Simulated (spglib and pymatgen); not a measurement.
Simulated powder pattern, Cu Kα1, λ = 1.54056 Å (kinematic, ideal powder, no thermal factors, no anomalous dispersion; the 14 strongest lines at most, above 1 %, up to 2θ = 90°):

```json
[
 {"2θ (°)": "22.53", "I/Imax (%)": "6.8"},
 {"2θ (°)": "32.08", "I/Imax (%)": "18"},
 {"2θ (°)": "39.56", "I/Imax (%)": "100"},
 {"2θ (°)": "46.00", "I/Imax (%)": "57"},
 {"2θ (°)": "51.80", "I/Imax (%)": "3.5"},
 {"2θ (°)": "57.18", "I/Imax (%)": "6.0"},
 {"2θ (°)": "67.09", "I/Imax (%)": "33"},
 {"2θ (°)": "71.76", "I/Imax (%)": "1.8"},
 {"2θ (°)": "76.31", "I/Imax (%)": "2.5"},
 {"2θ (°)": "80.77", "I/Imax (%)": "33"},
 {"2θ (°)": "85.18", "I/Imax (%)": "11"}
]
```

Question: Which structure gives this pattern?
A) Mn3PdN, Pm-3m (No. 221), a = b = c = 3.9428 Å, α = β = γ = 90.00°
B) Fe3PdN, Pm-3m (No. 221), a = b = c = 3.8502 Å, α = β = γ = 90.00°
C) MnAsPd, P-62m (No. 189), a = b = 6.6742 Å, c = 3.7515 Å, α = β = 90.00°, γ = 120.00°
D) MnGePd, P-62m (No. 189), a = b = 6.6771 Å, c = 3.5666 Å, α = β = 90.00°, γ = 120.00°

Answer: A, Mn3PdN, Pm-3m (No. 221), a = b = c = 3.9428 Å, α = β = γ = 90.00°

Other candidates: Fe3PdN, DFT-relaxed, Materials Project mp-16334; MnAsPd, DFT-relaxed, Materials Project mp-1079035; MnGePd, DFT-relaxed, Materials Project mp-610972.

The structure is the DFT-relaxed one (GGA, GGA+U or r2SCAN) of Materials Project entry mp-10198. Worked out with spglib and pymatgen to 0.01 Å.
